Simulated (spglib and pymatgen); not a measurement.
Simulated powder pattern, Cu Kα1, λ = 1.54056 Å (kinematic, ideal powder, no thermal factors, no anomalous dispersion; the 14 strongest lines at most, above 1 %, up to 2θ = 90°):

```json
[
 {"2θ (°)": "14.85", "I/Imax (%)": "17"},
 {"2θ (°)": "20.00", "I/Imax (%)": "44"},
 {"2θ (°)": "23.91", "I/Imax (%)": "21"},
 {"2θ (°)": "24.25", "I/Imax (%)": "67"},
 {"2θ (°)": "28.91", "I/Imax (%)": "100"},
 {"2θ (°)": "29.10", "I/Imax (%)": "18"},
 {"2θ (°)": "33.39", "I/Imax (%)": "18"},
 {"2θ (°)": "34.60", "I/Imax (%)": "20"},
 {"2θ (°)": "35.79", "I/Imax (%)": "18"},
 {"2θ (°)": "44.68", "I/Imax (%)": "22"},
 {"2θ (°)": "47.67", "I/Imax (%)": "15"},
 {"2θ (°)": "48.94", "I/Imax (%)": "15"},
 {"2θ (°)": "49.34", "I/Imax (%)": "23"},
 {"2θ (°)": "50.58", "I/Imax (%)": "26"}
]
```

Q: Pick the candidate that matches the pattern.
A. CsFe2S3, Cmcm (No. 63), a = 9.5182 Å, b = 11.9212 Å, c = 5.5266 Å, α = β = γ = 90.00°
B. RbFeS2, Immm (No. 71), a = 5.3493 Å, b = 6.8121 Å, c = 11.5308 Å, α = β = γ = 90.00°
C. FeAsS, P2₁/c (No. 14), a = 5.6927 Å, b = 5.6389 Å, c = 5.7118 Å, α = γ = 90.00°, β = 111.67°
D. FeSbS, P2₁/c (No. 14), a = 6.0130 Å, b = 5.9021 Å, c = 5.9951 Å, α = γ = 90.00°, β = 112.22°

A: A, CsFe2S3, Cmcm (No. 63), a = 9.5182 Å, b = 11.9212 Å, c = 5.5266 Å, α = β = γ = 90.00°

Other candidates: FeAsS, DFT-relaxed, Materials Project mp-561511; FeSbS, DFT-relaxed, Materials Project mp-27904; RbFeS2, DFT-relaxed, Materials Project mp-1078517.

Coordinates from mp-542475 of the Materials Project (computed, not measured). By spglib and pymatgen, symprec 0.01 Å.
